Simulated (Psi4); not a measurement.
C2HO2 (SMILES O=[C]C=O), doublet, geometry from GFN2-xTB; WB97M-V/def2-SVP run with Psi4 1.11.

Psi4 was given this input:
```
memory 2 GB

molecule mol {
0 2
  C     0.300152    0.576543   -0.003210
  C    -0.046163   -0.740994    0.010741
  O     0.816619    1.615152   -0.009464
  O    -1.123076   -1.330311   -0.000981
  H     0.927721   -1.292015    0.038371
}

set basis def2-svp
set reference uks
set scf_type pk
set puream true
set d_convergence 1e-8
set dft_radial_points 99
set dft_spherical_points 590

energy('wb97m-v')
print_variables()
```

Q: Predict the main parts of the log of this Psi4 run.

A: 
```
   => Loading Basis Set <=

    Name: DEF2-SVP
    Role: ORBITAL
    Keyword: BASIS

         ---------------------------------------------------------
                                   SCF
               by Justin Turney, Rob Parrish, Andy Simmonett
                          and Daniel G. A. Smith
                              UKS Reference
         ---------------------------------------------------------

  ==> Geometry <==

    Molecular point group: c1
    Full point group: C1

    Geometry (in Angstrom), charge = 0, multiplicity = 2:

       Center              X                  Y                   Z               Mass
    ------------   -----------------  -----------------  -----------------  -----------------
         C            0.316273805618     0.554077682216    -0.002542891338    12.000000000000
         C           -0.030041194382    -0.763459317784     0.011408108662    12.000000000000
         O            0.832740805618     1.592686682216    -0.008796891338    15.994914619570
         O           -1.106954194382    -1.352776317784    -0.000313891338    15.994914619570
         H            0.943842805618    -1.314480317784     0.039038108662     1.007825032230

  Running in c1 symmetry.

  Rotational constants: A =      3.33853  B =      0.15322  C =      0.14650 [cm^-1]
  Rotational constants: A = 100086.54505  B =   4593.55214  C =   4391.97876 [MHz]
  Nuclear repulsion =   94.937586872435617

  Charge       = 0
  Multiplicity = 2
  Electrons    = 29
  Nalpha       = 15
  Nbeta        = 14

  ==> Algorithm <==

  SCF Algorithm Type is PK.
  DIIS enabled.
  MOM disabled.
  Fractional occupation disabled.
  Guess Type is SAD.
  Energy threshold   = 1.00e-06
  Density threshold  = 1.00e-08
  Integral threshold = 1.00e-12

  ==> Primary Basis <==

  Basis Set: DEF2-SVP
    Blend: DEF2-SVP
    Number of shells: 27
    Number of basis functions: 61
    Number of Cartesian functions: 65
    Spherical Harmonics?: true
    Max angular momentum: 2

  ==> DFT Potential <==

   => LibXC <=

    Version 7.1.2
    S. Lehtola, C. Steigemann, M. J. T. Oliveira, and M. A. L. Marques,  SoftwareX 7, 1–5 (2018) (10.1016/j.softx.2017.11.002)

   => Composite Functional: WB97M-V <=

    wB97M-V Hyb-GGA Exchange-Correlation Functional

    N. Mardirossian and M. Head-Gordon,  J. Chem. Phys. 144, 214110 (2016) (10.1063/1.4952647)

    Deriv               =              1
    GGA                 =           TRUE
    Meta                =           TRUE

    Exchange Hybrid     =           TRUE
    MP2 Hybrid          =          FALSE

   => Exchange-Correlation Functionals <=

    1.0000   wB97M-V exchange-correlation functional

   => Exact (HF) Exchange <=

    0.8500            HF,LR [omega = 0.3000]
    0.1500               HF

   => LibXC Density Thresholds  <==

    XC_HYB_MGGA_XC_WB97M_V:  1.00E-13

   => VV10 Non-Local Parameters <=

    VV10 B              =     6.0000E+00
    VV10 C              =     1.0000E-02

   => Molecular Quadrature <=

    Radial Scheme          =       TREUTLER
    Pruning Scheme         =           NONE
    Nuclear Scheme         =       TREUTLER

    Blocking Scheme        =         OCTREE
    BS radius alpha        =              1
    Pruning alpha          =              1
    Radial Points          =             99
    Spherical Points       =            590
    Total Points           =         277170
    Total Blocks           =           2069
    Max Points             =            256
    Max Functions          =             60
    Weights Tolerance      =       1.00E-15

  ==> Integral Setup <==

  Using in-core PK algorithm.
   Calculation information:
      Number of atoms:                   5
      Number of AO shells:              27
      Number of primitives:             53
      Number of atomic orbitals:        65
      Number of basis functions:        61

      Integral cutoff                 1.00e-12
      Number of threads:                 1

  Performing in-core PK
  Using 5366658 doubles for integral storage.
  We computed 67726 shell quartets total.
  Whereas there are 71631 unique shell quartets.

  Computing range-separated integrals for PK
  We computed 67726 wK shell quartets total.
  Whereas there are 71631 wK unique shell quartets.

  ==> DiskJK: Disk-Based J/K Matrices <==

    J tasked:                  Yes
    K tasked:                  Yes
    wK tasked:                 Yes
    Omega:               3.000E-01
    Schwarz Cutoff:          1E-12

  Minimum eigenvalue in the overlap matrix is 1.6959345870E-03.
  Reciprocal condition number of the overlap matrix is 3.7819330766E-04.
    Using symmetric orthogonalization.

  ==> Pre-Iterations <==

  SCF Guess: Superposition of Atomic Densities via on-the-fly atomic UHF (no occupation information).

   -------------------------
    Irrep   Nso     Nmo
   -------------------------
     A         61      61
   -------------------------
    Total      61      61
   -------------------------

  ==> Iterations <==

                        Total Energy        Delta E     RMS |[F,P]|

   @UKS iter SAD:  -226.25647046131141   -2.26256e+02   0.00000e+00
   @UKS iter   1:  -226.79417151070882   -5.37701e-01   9.17088e-03 ADIIS/DIIS
   @UKS iter   2:  -226.71100552855376    8.31660e-02   1.25699e-02 ADIIS/DIIS
   @UKS iter   3:  -226.92914824416422   -2.18143e-01   8.58734e-04 ADIIS/DIIS
   @UKS iter   4:  -226.93100758400053   -1.85934e-03   4.33936e-04 ADIIS/DIIS
   @UKS iter   5:  -226.93162163276125   -6.14049e-04   1.95279e-04 ADIIS/DIIS
   @UKS iter   6:  -226.93180340606497   -1.81773e-04   1.09244e-04 ADIIS/DIIS
   @UKS iter   7:  -226.93186919554446   -6.57895e-05   6.64859e-05 DIIS
   @UKS iter   8:  -226.93188930750776   -2.01120e-05   1.69270e-05 DIIS
   @UKS iter   9:  -226.93189171444439   -2.40694e-06   7.67654e-06 DIIS
   @UKS iter  10:  -226.93189240741313   -6.92969e-07   2.87810e-06 DIIS
   @UKS iter  11:  -226.93189253465755   -1.27244e-07   7.85175e-07 DIIS
   @UKS iter  12:  -226.93189254120949   -6.55194e-09   1.65801e-07 DIIS
   @UKS iter  13:  -226.93189254144247   -2.32973e-10   7.47870e-08 DIIS
   @UKS iter  14:  -226.93189254148356   -4.10978e-11   3.21710e-08 DIIS
   @UKS iter  15:  -226.93189254149195   -8.38440e-12   1.76620e-08 DIIS
   @UKS iter  16:  -226.93189254149462   -2.67164e-12   6.30905e-09 DIIS
  Energy and wave function converged.

  ==> Post-Iterations <==

   Electrons on quadrature grid:
      Nalpha   =   15.0000000123 ; deviation = 1.234e-08
      Nbeta    =   14.0000000188 ; deviation = 1.878e-08
      Ntotal   =   29.0000000311 ; deviation = 3.112e-08

   @Spin Contamination Metric:   1.401070593E-02
   @S^2 Expected:                7.500000000E-01
   @S^2 Observed:                7.640107059E-01
   @S   Expected:                5.000000000E-01
   @S   Observed:                5.000000000E-01

    Orbital Energies [Eh]
    ---------------------

    Alpha Occupied:

[...]
    Alpha Virtual:

[...]
      61A      3.808913

    Beta Occupied:

[...]
    Beta Virtual:

[...]
    Final Occupation by Irrep:
              A
    DOCC [    14 ]
    SOCC [     1 ]
    NA   [    15 ]
    NB   [    14 ]

  @UKS Final Energy:  -226.93189254149462

   => Energetics <=

    Nuclear Repulsion Energy =             94.9375868724356167
    One-Electron Energy =                -496.5321149803791059
    Two-Electron Energy =                 194.9125852026547250
    DFT Exchange-Correlation Energy =     -20.3688564145951574
    Empirical Dispersion Energy =           0.0000000000000000
    VV10 Nonlocal Energy =                  0.1189067783892618
    Total Energy =                       -226.9318925414946193

  UHF NO Occupations:
  HONO-2 :   13  A 1.9998166
  HONO-1 :   14  A 1.9934872
  HONO-0 :   15  A 1.0000000
  LUNO+0 :   16  A 0.0065128
  LUNO+1 :   17  A 0.0001834
  LUNO+2 :   18  A 0.0001107
  LUNO+3 :   19  A 0.0000785

Computation Completed

Properties will be evaluated at   0.000000,   0.000000,   0.000000 [a0]

Properties computed using the SCF density matrix

 Multipole Moments:

 ------------------------------------------------------------------------------------
     Multipole            Electronic (a.u.)      Nuclear  (a.u.)        Total (a.u.)
 ------------------------------------------------------------------------------------

 L = 1.  Multiply by 2.5417464519 to convert [e a0] to [Debye]
 Dipole X            :         -0.1413350            0.8835062            0.7421712
 Dipole Y            :          1.5852052           -1.2311324            0.3540727
 Dipole Z            :         -0.0276568            0.0365533            0.0088964
 Magnitude           :                                                    0.8223532

 ------------------------------------------------------------------------------------

  Variable Map:
  ----------------------------------------------------------------------------
[...]
  Array Variable Map:
  ----------------------------------------------------------------------------
[...]
[...]
```
